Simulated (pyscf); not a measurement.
One four-centre exchange on the singlet surface with elements of a group swapped. ωB97M-D3(BJ)/def2-TZVP, eV, from the separated reactants. Optimised with ωB97X-D3(BJ)/def2-SVP in PySCF.

```csv
step,barrier,reaction energy,imaginary mode (i cm⁻¹)
`[BH2][NH][GeH3]` + `[NH3]` → `[NH2][GeH3]` + `[BH2][NH2]`,[?],[?],1484
`[BH2][NH][SiH3]` + `[NH3]` → `[NH2][SiH3]` + `[BH2][NH2]`,0.54,-0.07,1466
```

**Question.** What belongs in the gaps?

**Answer.** 
- `[BH2][NH][GeH3]` + `[NH3]` → `[NH2][GeH3]` + `[BH2][NH2]`, barrier: 0.55
- `[BH2][NH][GeH3]` + `[NH3]` → `[NH2][GeH3]` + `[BH2][NH2]`, reaction energy: 0.00

Row 1: On the reactant side the descent ends in an adduct with a B–N contact, 0.33 eV under the separated species and 0.87 eV under the saddle at ωB97X-D3(BJ)/def2-TZVP. On the product side the descent ends in an adduct with a B–N contact, 0.26 eV under the separated species and 0.77 eV under the saddle at ωB97X-D3(BJ)/def2-TZVP. Row 2: On the reactant side the descent ends in an adduct with a B–N contact, 0.46 eV under the separated species and 0.99 eV under the saddle at ωB97X-D3(BJ)/def2-TZVP. On the product side the descent ends in an adduct with a B–N contact, 0.09 eV under the separated species and 0.67 eV under the saddle at ωB97X-D3(BJ)/def2-TZVP. Each row is the saddle that its search found. Elements up to Kr have no core potential and no relativistic terms here.
